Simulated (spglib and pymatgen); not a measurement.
Space group P6₃ (No. 173); a = b = 9.756 Å, c = 6.258 Å, α = β = 90.00°, γ = 120.00°

```tsv
atom	site	symmetry	x	y	z
Dy	6c	1	0.3594	0.1480	0.2673
Cu	2a	3..	0.0000	0.0000	0.1499
Sn	2b	3..	0.3333	0.6667	0.3315
S	2b	3..	0.6667	0.3333	0.4476
S	6c	1	0.5645	0.0824	0.0145
S	6c	1	0.1480	0.2619	0.1861
```

Q: State what symmetry allows for the dielectric, piezoelectric and elastic tensors.

A: 
| Property | Value |
|---|---|
| Point group | 6 |
| Centre of inversion | no |
| Chiral (Sohncke) group | yes |
| Spontaneous polarisation | allowed, components z |
| Dielectric tensor | 2 independent; non-zero ε11, ε22, ε33 |
| Piezoelectric tensor | 4 independent; non-zero d14, d15, d24, d25, d31, d32, d33 |
| Elastic tensor | 5 independent; non-zero C11, C12, C13, C22, C23, C33, C44, C55, C66 |

(Cartesian frame: a along x, b in the xy plane; Voigt indices.)

The structure is the DFT-relaxed one (GGA, GGA+U or r2SCAN) of Materials Project entry mp-561499. Worked out with spglib and pymatgen to 0.01 Å.
